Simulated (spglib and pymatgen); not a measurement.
```cif
data_Ho4Mg2Pd4
_chemical_formula_sum 'Ho4 Mg2 Pd4'
_space_group_name_H-M_alt 'P4/mbm'
_space_group_IT_number 127
_space_group_name_Hall '-P 4 2ab'
_cell_length_a 7.60376
_cell_length_b 7.60376
_cell_length_c 3.83195
_cell_angle_alpha 90.000
_cell_angle_beta 90.000
_cell_angle_gamma 90.000
loop_
_atom_site_label
_atom_site_type_symbol
_atom_site_symmetry_multiplicity
_atom_site_Wyckoff_symbol
_atom_site_fract_x
_atom_site_fract_y
_atom_site_fract_z
_atom_site_occupancy
Ho1 Ho 4 h 0.32904 0.17096 0.50000 1
Mg1 Mg 2 a 0.00000 0.00000 0.00000 1
Pd1 Pd 4 g 0.13072 0.36928 0.00000 1
```

Problem. How many optical modes are there at Γ, of which symmetry, and which show in IR and Raman spectra?

Solution. Point group 4/mmm, 10 atoms in the primitive cell, 30 modes. Γ = 2A1g + 2A2g + 2B1g + 2B2g + 2Eg + A1u + 3A2u + 2B1u + 6Eu. Acoustic: A2u + Eu. IR active: 2A2u + 5Eu. Raman active: 2A1g + 2B1g + 2B2g + 2Eg. Silent: 2A2g + A1u + 2B1u. (Labels as in phonopy's character tables, standard setting.)

The structure is the DFT-relaxed one (GGA, GGA+U or r2SCAN) of Materials Project entry mp-1206892. By spglib and pymatgen, symprec 0.01 Å.
